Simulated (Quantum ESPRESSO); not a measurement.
# Voltage at the next charge: Cu(111), 4 layers, one monolayer of N on fcc sites against an electrode

Method. Quantum ESPRESSO 7.5, PBE, GBRV ultrasoft; ESM with bc3, a metal electrode 6.04 Å above the top atoms; cell area 5.643 Å²; ions fixed. V is the potential energy of an electron at the electrode over the slab's Fermi level, divided by e, so that it equals the work function at zero charge; positive charge removes electrons.

```tsv
charge (e a cell)	V (V)
0	7.509
0.0085	8.942
0.0169	10.364
```

One more run was made and is withheld. What is V at a charge of 0.0339 e, and what capacitance do the rows imply?

By hand: The last two rows give dV/dq = (10.364 − 8.942)/(0.0169 − 0.0085) = 169.3 V/e, so C = 1602/(5.643 × 169.3) = 1.68 µF/cm², an effective gap of 8.854/1.68 = 5.28 Å. At constant C, V = 10.364 + 169.3 × 0.017 = 13.24 V.

**The withheld run.** V = 13.251 V; the estimate misses by −0.01 V, 0.3 % of the step. Over the three intervals C goes 1.68, 1.68 and 1.67 µF/cm².

**Limits.** Vacuum fills the gap; a dielectric or electrolyte would change C. The slab is thin.

Wall times in the study that this comes from, which may hold more runs than are used here (Quantum ESPRESSO's pw.x, SCF, PBE, Cu4N, 5 atoms, k-mesh 12×12×1, cutoff 40 Ry): 4 runs, 41 to 45 s each, on 4 MPI ranks of Arm Neoverse V2, shared host.

[Logs are printed without paths, hosts, clocks, repeated set-up lines and the standing remarks that a program may print on its own settings, such as how far it seeks lower states.]
